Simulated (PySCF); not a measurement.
Gas-phase reaction: 2 GeH₄ = 2 GeH₃ + H₂

Method: PySCF energies plus ideal-gas RRHO corrections (1 bar). † marks an energy on the PBE0/def2-TZVP geometry and frequencies; other levels use their own. CCSD(T) freezes the core. 6-31G* has spherical d functions here. Open shells (unrestricted): GeH₃ (multiplicity 2); the rest are closed-shell singlets. B3LYP is the form with VWN-RPA correlation. Ge: all electrons, no relativistic terms. GeH₃: computed as isolated molecules; such fragments, hydroxides, amides, oligomers or adducts are transient or little studied in the gas. CCSD(T) isn't extrapolated to the basis-set limit; its ΔH°(298 K) is 276.4 kJ in def2-SVP and 281.5 kJ in def2-TZVPP. The harmonic model lacks anharmonicity and excited electronic states, which grow with temperature; levels with a mode under 35 cm⁻¹ are left out.

ΔH° and ΔS° at 298 K: B3LYP/def2-TZVP† 265 kJ, 155 J/K; CCSD(T)/def2-SVP† 276 kJ, 155 J/K; CCSD(T)/def2-TZVPP† 281 kJ, 155 J/K; HF/6-31G* 217 kJ, 155 J/K.

### Question
With the heat capacities included, give log10 K (1 bar) at 500, 800, 1000, 1200, 1400 K from B3LYP/def2-TZVP†, CCSD(T)/def2-SVP†, CCSD(T)/def2-TZVPP†, HF/6-31G*.

### Answer
```tsv
T (K)	B3LYP/def2-TZVP†	CCSD(T)/def2-SVP†	CCSD(T)/def2-TZVPP†	HF/6-31G*
500	-19.5	-20.7	-21.2	-14.5
800	-9.0	-9.7	-10.0	-5.8
1000	-5.4	-6.0	-6.3	-2.9
1200	-3.1	-3.6	-3.8	-1.0
1400	-1.5	-1.9	-2.1	0.4
```
